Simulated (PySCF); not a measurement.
Gas-phase reaction: ZnF2 + 2 Br2 = ZnBr2 + 2 BrF

Energies from PySCF, thermal terms from the rigid-rotor harmonic-oscillator model, ideal gas at 1 bar. † marks an energy on the PBE0/def2-TZVP geometry and frequencies; other levels use their own. All species are closed-shell singlets. B3LYP is the form with VWN-RPA correlation. Br, Zn: all electrons, no relativistic terms.

```
level              ΔH°(298 K), kJ
-----------------  --------------
B3LYP/def2-TZVP†              130
PBE/def2-SVP           (withheld)
PBE/def2-TZVP†                127
PBE0/def2-QZVP†        (withheld)
r2SCAN/def2-TZVP†             129
```

### Question
Complete the blanks.

### Answer

- PBE/def2-SVP, ΔH°(298 K), kJ: 115
- PBE0/def2-QZVP†, ΔH°(298 K), kJ: 134
